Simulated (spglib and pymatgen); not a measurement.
Rb3B12H12I in R-3m

```cif
data_H36B36I3Rb9
_chemical_formula_sum 'Rb9 B36 H36 I3'
_space_group_name_H-M_alt 'R-3m :H'
_space_group_IT_number 166
_space_group_name_Hall '-R 3 2"'
_cell_length_a 10.47341
_cell_length_b 10.47341
_cell_length_c 11.81692
_cell_angle_alpha 90.000
_cell_angle_beta 90.000
_cell_angle_gamma 120.000
loop_
_atom_site_label
_atom_site_type_symbol
_atom_site_symmetry_multiplicity
_atom_site_Wyckoff_symbol
_atom_site_fract_x
_atom_site_fract_y
_atom_site_fract_z
_atom_site_occupancy
Rb1 Rb 9 e 0.00000 0.50000 0.00000 1
B1 B 18 h 0.09169 0.18339 0.02695 1
B2 B 18 h 0.11326 0.05663 0.11401 1
H1 H 18 h 0.15702 0.31405 0.04678 1
H2 H 18 h 0.19406 0.09703 0.19471 1
I1 I 3 b 0.00000 0.00000 0.50000 1
```

Question: How many optical modes are there at Γ, of which symmetry, and which show in IR and Raman spectra?

Answer: Point group -3m, 28 atoms in the primitive cell, 84 modes. Γ = 8A1g + 4A2g + 12Eg + 5A1u + 11A2u + 16Eu. Acoustic: A2u + Eu. IR active: 10A2u + 15Eu. Raman active: 8A1g + 12Eg. Silent: 4A2g + 5A1u. (Labels as in phonopy's character tables, standard setting.)

Question: Can this crystal be polar, piezoelectric or chiral, and how many independent tensor components has it?

Answer: 
| Property | Value |
|---|---|
| Point group | -3m |
| Centre of inversion | yes |
| Chiral (Sohncke) group | no |
| Spontaneous polarisation | forbidden |
| Dielectric tensor | 2 independent; non-zero ε11, ε22, ε33 |
| Piezoelectric tensor | all zero |
| Elastic tensor | 6 independent; non-zero C11, C12, C13, C14, C22, C23, C24, C33, C44, C55, C56, C66 |

(Cartesian frame: a along x, b in the xy plane; Voigt indices.)

Coordinates from mp-24241 of the Materials Project (computed, not measured). By spglib and pymatgen, symprec 0.01 Å.
